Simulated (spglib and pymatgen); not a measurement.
Film: SrGe3Pt, I4mm (No. 107), a = b = 4.5132 Å, c = 10.1216 Å, α = β = γ = 90.00°.

Substrate: SrTiO3, Pm-3m (No. 221), a = b = c = 3.9127 Å, α = β = γ = 90.00°; face (110).

How well do low-index faces of SrGe3Pt match SrTiO3 (110)? Give a small common cell within about 3 % in length and 1 % in angle.

Several could match; the one computed here: lattice matching after Zur and McGill, cells up to 250 Å², about 3 % in length and 1 % in angle, strain as put on the film; geometry alone, chemistry at the interface ignored.

| film face | film meshes | substrate meshes | area (Å²) | side 1 (Å) | side 2 (Å) | angle (°) | strain 1 (%) | strain 2 (%) |
|---|---|---|---|---|---|---|---|---|
| (001) | none | – | – | – | – | – | – | – |
| (100) | none | – | – | – | – | – | – | – |
| (110) | none | – | – | – | – | – | – | – |
| (101) | 7 | 8 | 173.2 | 11.07 | 16.60 | 70.5 | -0.1 | -0.8 |

SrTiO3: The structure is the DFT-relaxed one (GGA, GGA+U or r2SCAN) of Materials Project entry mp-5229.

Coordinates from mp-1068239 of the Materials Project (computed, not measured). Analysis: spglib and pymatgen, 0.01 Å.
